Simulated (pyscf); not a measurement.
Optimised with ωB97X-D3(BJ)/def2-SVP in PySCF.

Problem. Estimate the classical barrier height and the reaction energy of H₃Si–SiH₂–SiH₃ + Cl–Ge:–Cl [singlet] → H₃Si–SiH(SiH₃)–Cl + Cl–GeH: [singlet] at M06-2X/def2-TZVP. The step runs on the singlet surface, breaks H–Si, Cl–Ge and forms Cl–Si, Ge–H; take the separated reactants as zero.

Solution. ΔE‡ = 0.78 eV, ΔE = +0.56 eV. ωB97M-D3(BJ)/def2-TZVP gives 0.79 eV and +0.54 eV. Zero-point energy shifts the barrier by +0.03 eV. It is a four-centre exchange, with an imaginary mode of 269i cm⁻¹. On the reactant side the descent ends in a complex, 0.35 eV under the separated species and 0.97 eV under the saddle at ωB97X-D3(BJ)/def2-TZVP. On the product side the descent ends in a bound adduct, 0.47 eV under the separated species and 0.52 eV under the saddle at ωB97X-D3(BJ)/def2-TZVP. At ωB97X-D3(BJ)/def2-TZVP the barrier from the zero used here is 0.62 eV. One saddle was located; it need not be the lowest between these sides. Elements up to Kr have no core potential and no relativistic terms here.
